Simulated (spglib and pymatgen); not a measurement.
Space group P6/mmm (No. 191); a = 4.995 Å, b = 4.995 Å, c = 12.784 Å, α = 90.00°, β = 90.00°, γ = 120.00°

```csv
atom,site,symmetry,x,y,z
Er,1a,6/mmm,0.0000,0.0000,0.0000
Er,1b,6/mmm,0.0000,0.0000,0.5000
Er,2e,6mm,0.0000,0.0000,0.2608
Co,2c,-6m2,0.3333,0.6667,0.0000
Co,6i,2mm,0.5000,0.5000,0.1548
Co,6i,2mm,0.5000,0.5000,0.3845
B,2d,-6m2,0.3333,0.6667,0.5000
B,4h,3m.,0.3333,0.6667,0.2684
```

Q: List the spots of the zero-order Laue zone for the beam along [110].

A: one of each Friedel pair, out to 0.52 1/Å (kinematic intensities, thin crystal, no double diffraction; above 0.5 % of the strongest):

```
hkl      g (1/Å)  d (Å)  I (%)
-------  -------  -----  -----
1 -1 0     0.231  4.326    1.0
004        0.313  3.196    0.8
1 -1 4     0.389  2.571     32
1 -1 -4    0.389  2.571     32
005        0.391  2.557     13
1 -1 5     0.454  2.201    4.3
1 -1 -5    0.454  2.201    4.3
2 -2 0     0.462  2.163    100
2 -2 1     0.469  2.133    1.2
2 -2 -1    0.469  2.133    1.2
006        0.469  2.131    8.9
2 -2 2     0.488  2.049    1.3
2 -2 -2    0.488  2.049    1.3
2 -2 3     0.519  1.929    1.8
2 -2 -3    0.519  1.929    1.8
```

Structure: Materials Project mp-1190704, relaxed with DFT. By spglib and pymatgen, symprec 0.01 Å.
